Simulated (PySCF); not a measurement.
Gas-phase reaction: 2 SnCl₃ + 2 NH₃ → 2 SnHCl + N₂ + 4 HCl

Method: PySCF energies plus ideal-gas RRHO corrections (1 bar). † marks an energy on the PBE0/def2-TZVP geometry and frequencies; other levels use their own. MP2 freezes the core. Open shells (unrestricted): SnCl₃ (multiplicity 2); the rest are closed-shell singlets. B3LYP is the form with VWN-RPA correlation. Sn: scalar-relativistic def2 core potential, no spin-orbit coupling. SnCl₃, SnHCl: computed as isolated molecules; such fragments, hydroxides, amides, oligomers or adducts are transient or little studied in the gas. MP2 isn't extrapolated to the basis-set limit.

| level | ΔH°(298 K), kJ |
|---|---|
| B3LYP/def2-TZVP† | 275 |
| M06-2X/def2-TZVP† | ___ |
| MP2/def2-SVP† | 258 |
| MP2/def2-TZVPP† | ___ |
| PBE/def2-TZVP† | 321 |
| PBE0/def2-SVP† | ___ |
| PBE0/def2-TZVP | 339 |
| ωB97M-V/def2-TZVP† | ___ |

Q: Some entries are withheld; supply them.

A: 
- M06-2X/def2-TZVP†, ΔH°(298 K), kJ: 375
- MP2/def2-TZVPP†, ΔH°(298 K), kJ: 280
- PBE0/def2-SVP†, ΔH°(298 K), kJ: 326
- ωB97M-V/def2-TZVP†, ΔH°(298 K), kJ: 304
